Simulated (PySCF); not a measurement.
Exercise with solution: oscillator strength and radiative lifetime

SiH₂I₂, SMILES I[SiH2]I.

The structure is a stationary point at B3LYP-D3(BJ)/def2-SVP. The isomer is the one that the SMILES or the coordinates give; other isomers of the formula were not compared. The def2 effective core potentials stand for the cores of I; spin–orbit coupling is left out.

PySCF with TDDFT-B3LYP/def2-SVPD puts the first singlet state with f over 0.02 at 4.72 eV (vertical), with the transition dipole (0.661, 0.000, 0.000) in atomic units.

Q: Find the oscillator strength, the wavelength and the radiative lifetime that this transition would have in vacuum if emission retraced absorption.

A: 
|μ|² = 0.4369 au, so |μ| = 1.68 D. ΔE = 4.72/27.211 = 0.1735 hartree. f = (2/3) ΔE |μ|² = 0.051 (the program prints 0.051).
λ = 1239.84/4.72 = 263 nm; ν = 38069 cm⁻¹.
Einstein's coefficient A = 0.6670 ν² f s⁻¹ (ν in cm⁻¹) = 4.9e7 s⁻¹, so τ = 1/A = 20 ns. This state is S1. The figure is the radiative limit of this one transition; relaxation, internal conversion, crossing to triplets and a medium change what is measured.
